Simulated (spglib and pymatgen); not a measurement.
```yaml
crystal:
  lattice:
    - [10.88433, -1.97036, 0.00000]
    - [10.88433, 1.97036, 0.00000]
    - [-6.90941, 0.00000, 10.64175]
  atoms:
    - { symbol: Y, position: [0.23505, 0.23505, 0.18580] }
    - { symbol: Y, position: [0.76495, 0.76495, 0.81420] }
    - { symbol: Y, position: [0.30899, 0.30899, 0.62716] }
    - { symbol: Y, position: [0.69101, 0.69101, 0.37284] }
    - { symbol: Y, position: [0.13758, 0.13758, 0.55701] }
    - { symbol: Y, position: [0.86242, 0.86242, 0.44299] }
    - { symbol: C, position: [0.28074, 0.28074, 0.40389] }
    - { symbol: C, position: [0.71926, 0.71926, 0.59611] }
    - { symbol: I, position: [0.16103, 0.16103, 0.82891] }
    - { symbol: I, position: [0.83897, 0.83897, 0.17109] }
    - { symbol: I, position: [0.05715, 0.05715, 0.27592] }
    - { symbol: I, position: [0.94285, 0.94285, 0.72408] }
    - { symbol: I, position: [0.50000, 0.50000, 0.50000] }
    - { symbol: I, position: [0.39050, 0.39050, 0.93550] }
    - { symbol: I, position: [0.60950, 0.60950, 0.06450] }
```

**Question.** Write the same structure as an XYZ file.

**Answer.** 
```xyz
15
Lattice="10.8843 -1.9704 0.0000 10.8843 1.9704 0.0000 -6.9094 0.0000 10.6418" Properties=species:S:1:pos:R:3 pbc="T T T"
Y      3.8330     0.0000     1.9772
Y     11.0263     0.0000     8.6645
Y      2.3930     0.0000     6.6741
Y     12.4663     0.0000     3.9677
Y     -0.8537     0.0000     5.9276
Y     15.7129     0.0000     4.7142
C      3.3207     0.0000     4.2981
C     11.5386     0.0000     6.3437
I     -2.2219     0.0000     8.8211
I     17.0811     0.0000     1.8207
I     -0.6624     0.0000     2.9363
I     15.5216     0.0000     7.7055
I      7.4296     0.0000     5.3209
I      2.0369     0.0000     9.9554
I     12.8223     0.0000     0.6864
```

Coordinates from mp-23440 of the Materials Project (computed, not measured). Worked out with spglib and pymatgen to 0.01 Å.
